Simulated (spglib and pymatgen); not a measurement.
RbMoIO6: one structure

An unreduced description of a crystal follows.

```cif
data_I4Mo4O24Rb4
_chemical_formula_sum 'I4 Mo4 O24 Rb4'
_space_group_name_H-M_alt 'P 1'
_space_group_IT_number 1
_cell_length_a 13.08017
_cell_length_b 15.07743
_cell_length_c 12.87461
_cell_angle_alpha 31.362
_cell_angle_beta 130.567
_cell_angle_gamma 150.173
loop_
_space_group_symop_operation_xyz
  'x, y, z'
loop_
_atom_site_label
_atom_site_type_symbol
_atom_site_fract_x
_atom_site_fract_y
_atom_site_fract_z
_atom_site_occupancy
I1 I 0.79149 0.55446 0.11757 1
I2 I 0.77329 0.03626 0.63577 1
I3 I 0.79149 0.61166 0.56037 1
I4 I 0.77329 0.09346 0.07857 1
Mo1 Mo 0.89749 0.93116 0.07727 1
Mo2 Mo 0.34009 0.87376 0.13467 1
Mo3 Mo 0.34009 0.38956 0.11887 1
Mo4 Mo 0.89749 0.44696 0.06147 1
O1 O 0.52589 0.34626 0.20907 1
O2 O 0.22399 0.46706 0.00567 1
O3 O 0.88389 0.85356 0.82707 1
O4 O 0.80549 0.06826 0.98707 1
O5 O 0.28009 0.19006 0.38097 1
O6 O 0.94219 0.68526 0.78747 1
O7 O 0.88389 0.49736 0.68327 1
O8 O 0.94219 0.78226 0.19047 1
O9 O 0.52589 0.28866 0.76667 1
O10 O 0.69809 0.16776 0.51287 1
O11 O 0.64419 0.74806 0.01637 1
O12 O 0.48919 0.89366 0.07567 1
O13 O 0.64419 0.12346 0.14097 1
O14 O 0.80549 0.12586 0.42947 1
O15 O 0.10539 0.08466 0.17977 1
O16 O 0.69809 0.81156 0.36907 1
O17 O 0.67019 0.57466 0.39467 1
O18 O 0.22399 0.56406 0.40867 1
O19 O 0.28009 0.95326 0.11777 1
O20 O 0.08269 0.49266 0.07837 1
O21 O 0.08269 0.25586 0.81517 1
O22 O 0.48919 0.66786 0.80147 1
O23 O 0.67019 0.34886 0.12047 1
O24 O 0.10539 0.70926 0.05517 1
Rb1 Rb 0.21869 0.27876 0.46117 1
Rb2 Rb 0.48189 0.50496 0.73497 1
Rb3 Rb 0.48189 0.04196 0.69797 1
Rb4 Rb 0.21869 0.74176 0.49817 1
```

### Question
Reduce this cell to its standard setting and name the space group.

### Answer
Orthorhombic, point group mm2, Pearson symbol oP36; the primitive cell holds 36 atoms. Sites, in one of the equivalent choices of origin:

Space group Pna2₁ (No. 33); a = 7.8469 Å, b = 10.4651 Å, c = 7.4992 Å, α = β = γ = 90.00°

```tsv
atom	site	symmetry	x	y	z
Rb	4a	1	0.4815	0.1184	0.3630
Mo	4a	1	0.0079	0.9713	0.0945
I	4a	1	0.2214	0.2409	0.9309
O	4a	1	0.2788	0.3898	0.0476
O	4a	1	0.1371	0.1595	0.1336
O	4a	1	0.1316	0.1513	0.5319
O	4a	1	0.2015	0.8909	0.1302
O	4a	1	0.0623	0.0194	0.8385
O	4a	1	0.0719	0.6571	0.4223
```

Structure: Materials Project mp-554787, relaxed with DFT. (spglib and pymatgen; tolerance 0.01 Å.)
